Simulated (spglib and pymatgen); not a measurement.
Simulated powder pattern, Cu Kα1, λ = 1.54056 Å (kinematic, ideal powder, no thermal factors, no anomalous dispersion; the 14 strongest lines at most, above 1 %, up to 2θ = 90°):

```csv
2θ (°),I/Imax (%)
13.45,19
17.85,57
24.16,45
27.10,67
29.26,100
29.42,22
31.94,84
32.94,19
33.00,86
33.06,27
35.69,43
35.97,26
40.58,21
47.88,35
```

Task: Pick the candidate that matches the pattern.
A) Ba4Mg(SiN3)2, Fddd, origin choice 1 (No. 70), a = 7.9728 Å, b = 11.4873 Å, c = 20.6038 Å, α = β = γ = 90.00°
B) Ba3Ca2(SiN3)2, C2/c (No. 15), a = 10.1488 Å, b = 6.8840 Å, c = 13.4410 Å, α = γ = 90.00°, β = 101.89°
C) BaCa2(SiO3)3, P-1 (No. 2), a = 6.7642 Å, b = 6.8652 Å, c = 9.7213 Å, α = 88.35°, β = 69.96°, γ = 77.74°

Result: B, Ba3Ca2(SiN3)2, C2/c (No. 15), a = 10.1488 Å, b = 6.8840 Å, c = 13.4410 Å, α = γ = 90.00°, β = 101.89°

Other candidates: BaCa2(SiO3)3, DFT-relaxed, Materials Project mp-18216; Ba4Mg(SiN3)2, DFT-relaxed, Materials Project mp-1019517.

Structure: Materials Project mp-1019520, relaxed with DFT. Analysis: spglib and pymatgen, 0.01 Å.
